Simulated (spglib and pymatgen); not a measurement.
## Rb(AsRh)₂: a form to analyse

Consider the following.

```
CELL_PARAMETERS angstrom
     -2.00724     2.00724     7.01974
      2.00724    -2.00724     7.01974
      2.00724     2.00724    -7.01974
ATOMIC_POSITIONS crystal
  Rb 0.00000 0.00000 0.00000
  As 0.34734 0.34734 0.00000
  As 0.65266 0.65266 0.00000
  Rh 0.75000 0.25000 0.50000
  Rh 0.25000 0.75000 0.50000
```

Question: Reduce this cell to its standard setting and name the space group.

Answer: Tetragonal, point group 4/mmm, Pearson symbol tI10; the primitive cell holds 5 atoms. Sites, in one of the equivalent choices of origin:

Space group I4/mmm (No. 139); a = 4.0145 Å, b = 4.0145 Å, c = 14.0395 Å, α = 90.00°, β = 90.00°, γ = 90.00°

| atom | site | symmetry | x | y | z |
|---|---|---|---|---|---|
| Rb | 2a | 4/mmm | 0.0000 | 0.0000 | 0.0000 |
| As | 4e | 4mm | 0.0000 | 0.0000 | 0.3473 |
| Rh | 4d | -4m2 | 0.0000 | 0.5000 | 0.2500 |

The structure is the DFT-relaxed one (GGA, GGA+U or r2SCAN) of Materials Project entry mp-1206926. Analysis: spglib and pymatgen, 0.01 Å.
